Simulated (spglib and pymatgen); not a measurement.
```cif
data_Al16Au32Zr48
_chemical_formula_sum 'Zr48 Al16 Au32'
_space_group_name_H-M_alt 'Fd-3m :1'
_space_group_IT_number 227
_space_group_name_Hall 'F 4d 2 3 -1d'
_cell_length_a 12.44389
_cell_length_b 12.44389
_cell_length_c 12.44389
_cell_angle_alpha 90.000
_cell_angle_beta 90.000
_cell_angle_gamma 90.000
loop_
_atom_site_label
_atom_site_type_symbol
_atom_site_symmetry_multiplicity
_atom_site_Wyckoff_symbol
_atom_site_fract_x
_atom_site_fract_y
_atom_site_fract_z
_atom_site_occupancy
Zr1 Zr 48 f 0.00000 0.00000 0.30299 1
Al1 Al 16 c 0.12500 0.12500 0.12500 1
Au1 Au 32 e 0.33714 0.33714 0.33714 1
```

Q: Describe the stacking of atomic layers parallel to (001) and the surface mesh of an ideal cut.

A: Surface mesh 8.799 Å × 8.799 Å, angle 90.0°, area 77.43 Å². The stacking repeats (up to a lateral shift) every 6.222 Å. Layers (atoms within 0.1 Å grouped), per mesh:

```
layer  height (Å)  atoms  gap to next (Å)
-----  ----------  -----  ---------------
1            0.00    Zr4             0.66
2            0.66     Zr             0.42
3            1.08    Au2             0.47
4            1.56    Al2             0.47
5            2.03    Au2             0.42
6            2.45     Zr             0.66
7            3.11    Zr4             0.66
8            3.77     Zr             0.42
9            4.20    Au2             0.47
10           4.67    Al2             0.47
11           5.14    Au2             0.42
12           5.56     Zr             0.66
```

Structure: Materials Project mp-1191176, relaxed with DFT. (spglib and pymatgen; tolerance 0.01 Å.)
